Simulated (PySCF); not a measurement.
Gas-phase reaction: Si(OH)₄ + 2 HO₂ → SiO₂ + 3 H₂O₂

Computed with PySCF and rigid-rotor harmonic-oscillator thermochemistry at 1 bar. S°(298 K) at PBE0/def2-TZVP differs from the NASA 1993 table for H₂O₂ (-8 J/mol/K); whether the harmonic model or the table's entry is off was not settled. † marks an energy on the PBE0/def2-TZVP geometry and frequencies; other levels use their own. MP2 and CCSD(T) freeze the core. 6-31G* has spherical d functions here. Open shells (unrestricted): HO₂ (multiplicity 2); the rest are closed-shell singlets. B3LYP is the form with VWN-RPA correlation. No R ln 2 is added for the mirror-image form of H₂O₂. MP2 isn't extrapolated to the basis-set limit; its ΔH°(298 K) is 587.4 kJ in def2-SVP and 585.8 kJ in def2-TZVPP. CCSD(T) isn't extrapolated to the basis-set limit; its ΔH°(298 K) is 621.0 kJ in def2-SVP and 637.2 kJ in def2-TZVPP. The harmonic model lacks anharmonicity and excited electronic states, which grow with temperature; levels with a mode under 35 cm⁻¹ are left out. Internal rotation in Si(OH)₄, H₂O₂ is treated as a harmonic vibration of one conformer, which makes the entropy rough. Warning, large T1 diagnostic: SiO₂ (CCSD(T)/def2-SVP†).

| level | ΔE electronic, kJ | ΔH°(298 K), kJ | ΔS°(298 K), J/K | ΔG°(800 K), kJ |
|---|---|---|---|---|
| B3LYP/def2-TZVP† | 632 | 637 | 125 | 541 |
| CCSD(T)/def2-SVP† | 616 | 621 | 125 | 526 |
| HF/6-31G* | 838 | 847 | 127 | 751 |
| M06-2X/def2-TZVP† | 680 | 685 | 125 | 590 |
| MP2/def2-TZVPP† | 581 | 586 | 125 | 491 |
| PBE/def2-TZVP† | 589 | 594 | 125 | 498 |
| PBE0/def2-QZVP† | 664 | 668 | 125 | 573 |
| PBE0/def2-SVP† | 668 | 673 | 125 | 578 |
| r2SCAN/def2-TZVP† | 667 | 671 | 125 | 576 |
| LDA/def2-TZVP† | 627 | 632 | 125 | 537 |
ΔH° is lowest at MP2/def2-TZVPP† and highest at HF/6-31G*. No reference value is set beside these.
